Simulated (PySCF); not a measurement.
C₄H₈Si. Atoms are numbered in the order given.

```xyz
13

Si     0.0000     0.0000    -0.6746
C     -1.4747     0.4672     0.3854
C     -2.6465    -0.1828     0.3621
C      1.4747    -0.4672     0.3854
C      2.6465     0.1828     0.3621
H     -0.4162    -1.1471    -1.5377
H      0.4162     1.1471    -1.5377
H     -1.3688     1.3157     1.0758
H     -3.4894     0.1068     1.0004
H     -2.8183    -1.0387    -0.3011
H      1.3688    -1.3157     1.0758
H      3.4894    -0.1068     1.0004
H      2.8183     1.0387    -0.3011
```

The structure is a stationary point at B3LYP-D3(BJ)/def2-SVP. One conformer was computed; it need not be the lowest.

These are HF/pcSseg-1 in PySCF values and carry that method's errors.

GIAO shieldings, no solvent; atoms alike by connectivity are averaged. δ = σ(ref) − σ: ²⁹Si against TMS (σ = 393.8 ppm); ¹³C against TMS (σ = 192.6 ppm); ¹H against TMS (σ = 31.99 ppm), references at their B3LYP-D3(BJ)/def2-TZVP geometries, non-relativistic.

Q: Estimate the chemical shifts. (The exact figures need the calculation; the answer reports its results.)

A: 
| nucleus | atoms | count | δ (ppm) |
|---|---|---|---|
| ²⁹Si | Si1 | 1 | -31.6 |
| ¹³C | C3, C5 | 2 | 147.9 |
| ¹³C | C2, C4 | 2 | 143.2 |
| ¹H | H9, H10, H12, H13 | 4 | 6.58 |
| ¹H | H8, H11 | 2 | 6.46 |
| ¹H | H6, H7 | 2 | 4.51 |
